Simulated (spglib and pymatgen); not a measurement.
Simulated powder pattern, Co Kα, λ = 1.79026 Å (kinematic, ideal powder, no thermal factors, no anomalous dispersion; the 14 strongest lines at most, above 1 %, up to 2θ = 90°):

| 2θ (°) | I/Imax (%) |
|---|---|
| 28.76 | 25 |
| 41.82 | 56 |
| 42.40 | 100 |
| 42.88 | 32 |
| 47.54 | 18 |
| 48.93 | 19 |
| 50.54 | 34 |
| 51.80 | 34 |
| 68.39 | 17 |
| 71.08 | 13 |
| 71.91 | 11 |
| 72.99 | 12 |
| 85.31 | 21 |
| 89.46 | 13 |

Question: Pick the candidate that matches the pattern.
A) Er(CoGe)2, I4/mmm (No. 139), a = b = 3.9051 Å, c = 10.0000 Å, α = β = γ = 90.00°
B) ErCoGe2, Cmcm (No. 63), a = 4.1015 Å, b = 16.4665 Å, c = 4.1626 Å, α = β = γ = 90.00°
C) Er(AlGe)2, P-3m1 (No. 164), a = b = 4.2222 Å, c = 6.5661 Å, α = β = 90.00°, γ = 120.00°
D) ErCoGe, Pnma (No. 62), a = 6.8127 Å, b = 4.1935 Å, c = 7.0469 Å, α = β = γ = 90.00°

Answer: D, ErCoGe, Pnma (No. 62), a = 6.8127 Å, b = 4.1935 Å, c = 7.0469 Å, α = β = γ = 90.00°

Other candidates: Er(CoGe)2, DFT-relaxed, Materials Project mp-5497; Er(AlGe)2, DFT-relaxed, Materials Project mp-13069; ErCoGe2, DFT-relaxed, Materials Project mp-1080067.

Coordinates from mp-1095692 of the Materials Project (computed, not measured). (spglib and pymatgen; tolerance 0.01 Å.)
